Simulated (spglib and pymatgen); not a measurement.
Space group Cmcm (No. 63); a = 4.111 Å, b = 10.497 Å, c = 13.586 Å, α = β = γ = 90.00°

| atom | site | symmetry | x | y | z |
|---|---|---|---|---|---|
| Tm | 4c | m2m | 0.0000 | 0.6415 | 0.2500 |
| Tm | 8f | m.. | 0.0000 | 0.0796 | 0.6122 |
| Fe | 8f | m.. | 0.0000 | 0.2150 | 0.0830 |
| Ge | 4c | m2m | 0.0000 | 0.3334 | 0.2500 |
| Ge | 8f | m.. | 0.0000 | 0.6223 | 0.0408 |

Task: Do the factor-group analysis of the Γ-point phonons.

Result: Point group mmm, 16 atoms in the primitive cell, 48 modes. Γ = 8Ag + 5B1g + 3B2g + 8B3g + 3Au + 8B1u + 8B2u + 5B3u. Acoustic: B1u + B2u + B3u. IR active: 7B1u + 7B2u + 4B3u. Raman active: 8Ag + 5B1g + 3B2g + 8B3g. Silent: 3Au. (Labels as in phonopy's character tables, standard setting.)

The structure is the DFT-relaxed one (GGA, GGA+U or r2SCAN) of Materials Project entry mp-1208100. (spglib and pymatgen; tolerance 0.01 Å.)
